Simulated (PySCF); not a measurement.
Gas-phase reaction: 4 CH3OH = 2 HCOOH + 3 H2 + 2 CH3

Computed with PySCF and rigid-rotor harmonic-oscillator thermochemistry at 1 bar. 'Table' is the NASA 1993 thermochemical table (part measured, part estimated). † marks an energy on the PBE0/def2-TZVP geometry and frequencies. MP2 and CCSD(T) freeze the core. Open shells (unrestricted): CH3 (multiplicity 2); the rest are closed-shell singlets. B3LYP is the form with VWN-RPA correlation. MP2 isn't extrapolated to the basis-set limit; its ΔH°(298 K) is 286.9 kJ in def2-SVP and 334.1 kJ in def2-TZVPP. CCSD(T) isn't extrapolated to the basis-set limit; its ΔH°(298 K) is 287.4 kJ in def2-SVP and 327.6 kJ in def2-TZVPP. The harmonic model lacks anharmonicity and excited electronic states, which grow with temperature; levels with a mode under 35 cm⁻¹ are left out. Internal rotation in CH3OH, HCOOH is treated as a harmonic vibration of one conformer, which makes the entropy rough.

log10 K (1 bar standard state):

| T (K) | table | B3LYP/def2-TZVP† | BLYP/def2-TZVP† | CCSD(T)/def2-SVP† | CCSD(T)/def2-TZVPP† | MP2/def2-SVP† |
|---|---|---|---|---|---|---|
| 800 | -4.3 | -0.8 | 2.1 | -0.7 | -3.4 | -0.7 |
| 1200 | 3.9 | 6.0 | 7.9 | 6.0 | 4.3 | 6.1 |
| 1400 | 6.3 | 7.9 | 9.6 | 8.0 | 6.5 | 8.0 |
| 1600 | 8.1 | 9.4 | 10.8 | 9.4 | 8.1 | 9.4 |
| 1800 | 9.5 | 10.5 | 11.8 | 10.5 | 9.3 | 10.5 |
Ten kJ in ΔG° is worth 0.65 decades in K at 800 K and 0.29 at 1800 K.
